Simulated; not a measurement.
Species: H₃BrO₃Si, SMILES `O[Si](O)(O)Br` (charge 0, multiplicity 1), formula H3BrO3Si.

Q: How many basis functions does frozen-core CCSD(T)/cc-pVTZ // PBE0-D4/def2-TZVP use, how many core orbitals are frozen, and how many electrons are correlated?

A: 209 basis functions and 17 frozen orbitals, which leaves 42 correlated electrons (filled d shells below the valence shell are correlated). Core time is of the order of minutes.
